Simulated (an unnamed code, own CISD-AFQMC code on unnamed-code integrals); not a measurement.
CH2Si, SMILES `[C]=[SiH2]` (near-degenerate singlet) (charge 0, multiplicity 1). This singlet lies within 0.05 eV of the relaxed triplet at the level B3LYP/cc-pVTZ // B3LYP-D3(BJ)/def2-TZVP (unnamed code).

Cartesian coordinates (Å):
SMILES: [C]=[SiH2]
```xyz
4

C      1.7048    -0.1482     0.0054
Si    -0.0632     0.0041    -0.0002
H     -0.7077     1.3336    -0.0026
H     -0.9339    -1.1895    -0.0026
```
Charge 0, spin multiplicity 1.

Frozen-core correlation energies in cc-pVTZ at a geometry from B3LYP-D3(BJ)/def2-TZVP, on an HF energy of -327.76864 Ha (<S^2> = 0.00, restricted and unstable towards unrestricted orbitals). Wave-function levels are from the unnamed code, the walk from an own CISD-AFQMC code on the unnamed code integrals (time step 0.005/Ha, trial state from CCSD amplitudes, largest double 0.14).

```json
[
 {"level": "MP2", "correlation energy (mHa)": "-239.9"},
 {"level": "CCSD", "correlation energy (mHa)": "-278.6"},
 {"level": "CCSD(T)", "correlation energy (mHa)": "-292.9"}
]
```

Q: What correlation energy does phaseless AFQMC give, and where does it lie among these levels?

A: -294.5 ± 0.4 mHa (one standard error). AFQMC minus each level: MP2 -54.7 mHa, CCSD -15.9 mHa, CCSD(T) -1.6 mHa.
